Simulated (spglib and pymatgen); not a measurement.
# Ca2In: one structure

The cell below is in an arbitrary setting: basis, origin, orientation and order of atoms are not standard.

```cif
data_Ca8In4
_chemical_formula_sum 'Ca8 In4'
_space_group_name_H-M_alt 'P 1'
_space_group_IT_number 1
_cell_length_a 7.25646
_cell_length_b 9.02433
_cell_length_c 12.30697
_cell_angle_alpha 61.698
_cell_angle_beta 53.870
_cell_angle_gamma 36.477
loop_
_space_group_symop_operation_xyz
  'x, y, z'
loop_
_atom_site_label
_atom_site_type_symbol
_atom_site_fract_x
_atom_site_fract_y
_atom_site_fract_z
_atom_site_occupancy
Ca1 Ca 0.64276 0.56758 0.95376 1
Ca2 Ca 0.70339 0.06758 0.18648 1
Ca3 Ca 0.57053 0.06758 0.81934 1
Ca4 Ca 0.07472 0.06758 0.45376 1
Ca5 Ca 0.47642 0.06758 0.55206 1
Ca6 Ca 0.04446 0.56758 0.05206 1
Ca7 Ca 0.54865 0.56758 0.68648 1
Ca8 Ca 0.41579 0.56758 0.31934 1
In1 In 0.14646 0.56758 0.64156 1
In2 In 0.19542 0.06758 0.14156 1
In3 In 0.97272 0.06758 0.86426 1
In4 In 0.92376 0.56758 0.36426 1
```

Q: Find the space group, the conventional cell and the occupied Wyckoff positions.

A: Orthorhombic, point group mmm, Pearson symbol oP12; the primitive cell holds 12 atoms. Sites, in one of the equivalent choices of origin:

Space group Pnma (No. 62); a = 7.2565 Å, b = 5.3649 Å, c = 9.9401 Å, α = β = γ = 90.00°

```csv
atom,site,symmetry,x,y,z
Ca,4c,.m.,0.0340,0.2500,0.2992
Ca,4c,.m.,0.1726,0.2500,0.9336
In,4c,.m.,0.2255,0.2500,0.6114
```

Structure: Materials Project mp-20669, relaxed with DFT. Worked out with spglib and pymatgen to 0.01 Å.
